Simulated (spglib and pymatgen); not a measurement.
Space group Pnma (No. 62); a = 5.8843 Å, b = 10.4531 Å, c = 6.9612 Å, α = 90.00°, β = 90.00°, γ = 90.00°

```csv
atom,site,symmetry,x,y,z
K,8d,1,0.2343,0.0857,0.6138
Zr,4c,.m.,0.2786,0.2500,0.1585
O,8d,1,0.0162,0.1213,0.2297
O,4c,.m.,0.1571,0.7500,0.3897
```

**Question.** List the spots of the zero-order Laue zone for the beam along [112].

**Answer.** one of each Friedel pair, out to 0.81 1/Å (kinematic intensities, thin crystal, no double diffraction; above 0.5 % of the strongest):

```
hkl      g (1/Å)  d (Å)  I (%)
-------  -------  -----  -----
1 1 -1     0.242  4.129    3.3
1 -3 1     0.363  2.754    100
2 0 -1     0.369  2.710    1.3
2 -2 0     0.390  2.564    8.6
1 3 -2     0.440  2.272    1.5
2 2 -2     0.484  2.064    4.9
1 5 -3     0.666  1.502    7.1
2 4 -3     0.669  1.495    2.0
4 -2 -1    0.721  1.388    0.6
3 3 -3     0.727  1.376     21
4 0 -2     0.738  1.355    4.7
4 -4 0     0.780  1.282    3.1
1 -7 3     0.814  1.228    3.7
```

Structure: Materials Project mp-18449, relaxed with DFT. By spglib and pymatgen, symprec 0.01 Å.
